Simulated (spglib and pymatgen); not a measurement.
Simulated powder pattern, Cu Kα, λ = 1.54184 Å (kinematic, ideal powder, no thermal factors, no anomalous dispersion; the 14 strongest lines at most, above 1 %, up to 2θ = 90°):

```
2θ (°)  I/Imax (%)
------  ----------
17.61           76
18.13           25
25.71           15
26.80          100
29.23           64
33.61           68
33.90           62
36.74           23
37.44           18
42.55           24
52.84           20
54.68           25
57.88           19
60.52           19
```

### Question
To which candidate does the pattern belong?
A) Na3Mn2SbO6, C2/m (No. 12), a = 5.5691 Å, b = 9.6193 Å, c = 5.7868 Å, α = γ = 90.00°, β = 108.98°
B) NaTaGeO5, C2/c (No. 15), a = 7.0180 Å, b = 8.9912 Å, c = 7.5178 Å, α = γ = 90.00°, β = 115.36°
C) NaGeSbO5, C2/c (No. 15), a = 6.7237 Å, b = 8.8908 Å, c = 7.2389 Å, α = γ = 90.00°, β = 114.65°

### Answer
C, NaGeSbO5, C2/c (No. 15), a = 6.7237 Å, b = 8.8908 Å, c = 7.2389 Å, α = γ = 90.00°, β = 114.65°

Other candidates: Na3Mn2SbO6, DFT-relaxed, Materials Project mp-985626; NaTaGeO5, DFT-relaxed, Materials Project mp-6066.

Structure: Materials Project mp-6526, relaxed with DFT. Analysis: spglib and pymatgen, 0.01 Å.
